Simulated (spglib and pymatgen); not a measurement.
**Mn3Ge in Pm-3m**

```cif
data_GeMn3
_chemical_formula_sum 'Mn3 Ge1'
_space_group_name_H-M_alt 'Pm-3m'
_space_group_IT_number 221
_space_group_name_Hall '-P 4 2 3'
_cell_length_a 3.65150
_cell_length_b 3.65150
_cell_length_c 3.65150
_cell_angle_alpha 90.000
_cell_angle_beta 90.000
_cell_angle_gamma 90.000
loop_
_atom_site_label
_atom_site_type_symbol
_atom_site_symmetry_multiplicity
_atom_site_Wyckoff_symbol
_atom_site_fract_x
_atom_site_fract_y
_atom_site_fract_z
_atom_site_occupancy
Mn1 Mn 3 c 0.00000 0.50000 0.50000 1
Ge1 Ge 1 a 0.00000 0.00000 0.00000 1
```

### Question
What layers does a cut along (211) meet, and what is the surface unit cell?

### Answer
Surface mesh 5.164 Å × 6.325 Å, angle 90.0°, area 32.66 Å². The stacking repeats (up to a lateral shift) every 1.491 Å. Layers (atoms within 0.1 Å grouped), per mesh:

| layer | height (Å) | atoms | gap to next (Å) |
|---|---|---|---|
| 1 | 0.00 | Mn Ge | 0.75 |
| 2 | 0.75 | Mn2 | 0.75 |

The structure is the DFT-relaxed one (GGA, GGA+U or r2SCAN) of Materials Project entry mp-20139. By spglib and pymatgen, symprec 0.01 Å.
